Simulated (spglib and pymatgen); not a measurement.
Space group P6₃/mmc (No. 194); a = b = 5.508 Å, c = 8.905 Å, α = β = 90.00°, γ = 120.00°

| atom | site | symmetry | x | y | z |
|---|---|---|---|---|---|
| Nd | 4f | 3m. | 0.3333 | 0.6667 | 0.0625 |
| Re | 2a | -3m. | 0.0000 | 0.0000 | 0.0000 |
| Re | 6h | mm2 | 0.3398 | 0.1699 | 0.2500 |

The cell is strained by -2 % along [110]; perpendicular directions and fractional coordinates are kept.

**Question.** Give the symmetry of the changed crystal and its independent sites.

**Answer.** Orthorhombic, point group mmm (order 8, from 24), Pearson symbol oS24. (No energy is implied.) Sites in one of the equivalent settings:

Space group Cmcm (No. 63); a = 5.3977 Å, b = 9.5398 Å, c = 8.9048 Å, α = β = γ = 90.00°

```
atom  site  symmetry       x       y       z
----  ----  --------  ------  ------  ------
Nd      8f       m..  0.0000  0.3333  0.0625
Re      4a     2/m..  0.0000  0.0000  0.0000
Re      8g       ..m  0.2548  0.0849  0.2500
Re      4c       m2m  0.0000  0.1699  0.7500
```

Structure: Materials Project mp-1102378, relaxed with DFT. By spglib and pymatgen, symprec 0.01 Å.
